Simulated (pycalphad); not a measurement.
Source of the numbers: pycalphad with the COST 507 light-alloy database (1999); pressure 1 atm. These are 1990s assessments: newer ones move some temperatures and phases. Amounts are mole fractions of atoms. Diffusion is slow at the low end, where real alloys seldom reach equilibrium.

Problem. Give the equilibrium state of Mn-5.6Al (at.%) at 497 °C.

Solution. CBCC_A12, fraction 0.825, with 5.1 Al at.%; CUB_A13, fraction 0.175, with 8.1 Al at.%.

CBCC_A12 is α-Mn; CUB_A13 is β-Mn.
